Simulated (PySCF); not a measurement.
Gas-phase reaction: Sn₂O₂ + 6 H + 2 Cl₂ → 2 SnH₂Cl₂ + 2 OH

Computed with PySCF and rigid-rotor harmonic-oscillator thermochemistry at 1 bar. † marks an energy on the PBE0/def2-TZVP geometry and frequencies. Open shells (unrestricted): H (multiplicity 2), OH (multiplicity 2); the rest are closed-shell singlets. Spin-orbit splitting is ignored; it lowers the true energy and changes the entropy of OH. Sn: scalar-relativistic def2 core potential, no spin-orbit coupling. Sn₂O₂, SnH₂Cl₂: computed as isolated molecules; such fragments, hydroxides, amides, oligomers or adducts are transient or little studied in the gas.

M06-2X/def2-TZVP† gives ΔH°(298 K) = -1330 kJ.

### Question
What do r2SCAN/def2-TZVP†, ωB97M-V/def2-TZVP†, LDA/def2-TZVP† give?

### Answer
r2SCAN/def2-TZVP†: -1341 kJ; ωB97M-V/def2-TZVP†: -1344 kJ; LDA/def2-TZVP†: -1286 kJ. For scale, ΔH°(298 K) is -1330 kJ at this level, -1344 kJ at ωB97M-V/def2-TZVP†, and runs from -1371 to -1157 kJ over the 18 levels computed.
